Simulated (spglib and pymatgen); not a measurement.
A powder of NdP is cubic.

Simulated powder pattern, Co Kα, λ = 1.79026 Å (kinematic, ideal powder, no thermal factors, no anomalous dispersion; the 18 strongest lines at most, above 1 %, up to 2θ = 90°):

```tsv
2θ (°)	I/Imax (%)
30.43	79
35.28	100
50.74	72
60.33	37
63.31	25
74.60	12
82.65	16
85.30	34
```

Problem. Index the lines and give the lattice centring and cell parameters.

Solution. With 1/d² = (h² + k² + l²)/a², the values of sin²θ stand in the ratios 3 : 4 : 8 : 11 : 12 : 16 : 19 : 20. Centring F, a = 5.909 Å, b = 5.909 Å, c = 5.909 Å, α = 90.00°, β = 90.00°, γ = 90.00°. Lines: 30.43° (111), 35.28° (200), 50.74° (220), 60.33° (311), 63.31° (222), 74.60° (400), 82.65° (331), 85.30° (420). The structure behind the pattern has space group Fm-3m (No. 225); the lines alone need not fix it.

Coordinates from mp-2823 of the Materials Project (computed, not measured). By spglib and pymatgen, symprec 0.01 Å.
